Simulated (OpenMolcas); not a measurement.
**Spin-orbit levels of [Cr(OH)5]-**

[Cr(OH)5]-, a model complex in vacuum: square pyramidal, basal bonds 100° from the apical one, Cr–OH 1.76 Å; shape imposed, not necessarily the one it adopts.

```xyz
11

Cr     0.0000     0.0000     0.0000
O      0.0000     0.0000     1.7630
H      0.8078     0.0000     2.2817
O      1.7362     0.0000    -0.3061
H      2.3873     0.0000     0.3993
O      0.0000     1.7362    -0.3061
H      0.0000     2.3873     0.3993
O     -1.7362     0.0000    -0.3061
H     -2.3873     0.0000     0.3993
O      0.0000    -1.7362    -0.3061
H      0.0000    -2.3873     0.3993
```

Levels from state-averaged CASSCF(2,5) on the 3d orbitals, ANO-RCC-VDZP on Cr, O and ANO-RCC-VDZ on H, scalar-relativistic DKH2, RICD integrals (OpenMolcas), with spin-orbit coupling by RASSI and atomic mean-field integrals over 45 states.

```tsv
E (cm⁻¹)	states	spin-free parts
0.0	1	multiplicity 3 100 %
9.8	1	multiplicity 3 100 %
11.5	1	multiplicity 3 100 %
4550	1	multiplicity 3 100 %
4550	1	multiplicity 3 100 %
4570	1	multiplicity 3 100 %
6060	1	multiplicity 3 100 %
6070	1	multiplicity 3 100 %
6070	1	multiplicity 3 100 %
14070	1	multiplicity 1 100 %
14170	1	multiplicity 1 100 %
18960	1	multiplicity 1 85 %, multiplicity 3 15 %
19450	1	multiplicity 3 95 %, multiplicity 1 5 %
19500	1	multiplicity 3 100 %
19590	1	multiplicity 3 85 %, multiplicity 1 15 %
20150	1	multiplicity 3 98 %
20160	1	multiplicity 3 100 %
20160	1	multiplicity 3 100 %
20540	1	multiplicity 1 95 %, multiplicity 3 5 %
21030	1	multiplicity 1 96 %, multiplicity 3 4 %
```

No ligand orbital and no second metal shell is active in the minimal space. All energies are vertical, at one fixed geometry that need not be a minimum. Bonding is strongly covalent here: one active orbital has only 75 % metal character (Löwdin). CASSCF on this space leaves out dynamic correlation.
